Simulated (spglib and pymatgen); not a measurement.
ZnAu₃ structure problem

Input:

```
CELL_PARAMETERS angstrom
      8.37436    -2.82599     0.00000
      8.37436     2.82599     0.00000
      0.00000     0.00000     5.63266
ATOMIC_POSITIONS crystal
  Zn 0.86353 0.86353 0.50000
  Zn 0.13647 0.13647 0.50000
  Zn 0.63647 0.63647 0.00000
  Zn 0.36353 0.36353 0.00000
  Au 0.82000 0.18000 0.68092
  Au 0.18000 0.82000 0.31908
  Au 0.68000 0.32000 0.18092
  Au 0.32000 0.68000 0.81908
  Au 0.11893 0.11893 0.00000
  Au 0.88107 0.88107 0.00000
  Au 0.38107 0.38107 0.50000
  Au 0.61893 0.61893 0.50000
  Au 0.50308 0.99692 0.25000
  Au 0.49692 0.00308 0.75000
  Au 0.99692 0.50308 0.75000
  Au 0.00308 0.49692 0.25000
```

### Question
Reduce this cell to its standard setting and name the space group.

### Answer
Orthorhombic, point group mmm, Pearson symbol oS32; the primitive cell holds 16 atoms. Sites, in one of the equivalent choices of origin:

Space group Cmce (No. 64); a = 16.7487 Å, b = 5.6520 Å, c = 5.6327 Å, α = β = γ = 90.00°

| atom | site | symmetry | x | y | z |
|---|---|---|---|---|---|
| Zn | 8d | 2.. | 0.3635 | 0.0000 | 0.0000 |
| Au | 8f | m.. | 0.0000 | 0.1800 | 0.3191 |
| Au | 8d | 2.. | 0.1189 | 0.0000 | 0.0000 |
| Au | 8e | .2. | 0.2500 | 0.2531 | 0.2500 |

The structure is the DFT-relaxed one (GGA, GGA+U or r2SCAN) of Materials Project entry mp-1755. Analysis: spglib and pymatgen, 0.01 Å.
